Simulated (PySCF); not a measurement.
Gas-phase reaction: 3 C2H2 (acetylene) + C3H6 (cyclic) → 3 C3H4 (allene)

Computed with PySCF (xtb for GFN2) and rigid-rotor harmonic-oscillator thermochemistry at 1 bar. Table values come from the NASA 1993 polynomials. † marks an energy on the PBE0/def2-TZVP geometry and frequencies; other levels use their own. All species are closed-shell singlets. B3LYP is the form with VWN-RPA correlation.

Levels: a) PBE/def2-TZVP†; b) GFN2-xTB; c) B3LYP/def2-TZVP†; d) ωB97M-V/def2-TZVP†; e) PBE/def2-SVP.

Q: Order the levels by the distance of their ΔH°(298 K) from the table for this reaction, closest first.

A: b (+15 kJ), d (-33 kJ), c (-62 kJ), a (-83 kJ), e (-100 kJ)

The table gives -165 kJ. The order holds for this reaction alone, and for the 1993 entries, some of which have been revised since.
